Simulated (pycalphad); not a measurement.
CALPHAD calculation (pycalphad, COST 507 light-alloy database (1999)), 1 atm. The database dates from 1999; later assessments differ in places, in temperatures and in the compounds included. Diffusion is slow at the low end, where real alloys seldom reach equilibrium.

Question: How does the equilibrium phase assembly of Cu-16.72Y (wt.%) change on cooling from 1727 °C to 227 °C?

Answer: 
```json
[
 {"T (°C)": "906.9", "phases above": "liquid", "phases below": "CU6Y + liquid"},
 {"T (°C)": "879.6", "phases above": "CU6Y + liquid", "phases below": "CU6Y + fcc"}
]
```
Changes were sought between steps of 50 K, so a narrower field can be missed.

Database names, with the compositions (at.%) that they take in these runs: CU6Y: Cu 85-87 Y 13-15.
